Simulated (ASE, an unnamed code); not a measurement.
One thermal frame of Al (fcc), cell Al108, with the crystal as the starting point [in the CHGNet run: it stayed crystalline; mean temperature 302 K (target 300 K); density 2.54 g/cm³, volume +6 % from the start crystal's], 300 K, computed in the unnamed code (plane waves, PAW) at several levels on the same positions and k-sampling (one point, (1/4, 1/4, 1/4)); no spin polarisation or spin-orbit coupling.

The frame comes from MD with CHGNet (ASE). The base level is PBE (cutoff 420 eV), whose static pressure on this k-sampling is -1.6 GPa. On the run's last frame a denser k-mesh moved the forces by 0.042 eV/Å rms, the static pressure by 0.10 GPa and the free energy by -4 meV/atom, which is about how far such values are converged. CHGNet's forces on these frames are only 0.55 times the DFT ones, so the atoms are displaced more than DFT's own dynamics would at this temperature. That check is the base level's. Differences between levels on one k-sampling err less than the absolute values. Cutoffs of the other levels: 500 eV for r2SCAN, the files' default (420 eV for most) otherwise. Volume per atom 17.67 Å³.

| level | static pressure less the base's (GPa) | rms force change from the base (eV/Å) | cost |
|---|---|---|---|
| PBE | 0 | 0 | (base) |
| r2SCAN | -2.7 | 0.03 | around 90 core-seconds (rough) |
| PBEsol | -1.4 | 0.01 | about 26 core-seconds (a rough figure) |
| LDA | -2.8 | 0.05 | about 26 core-seconds (a rough figure) |

The unnamed code is a first-principles code.
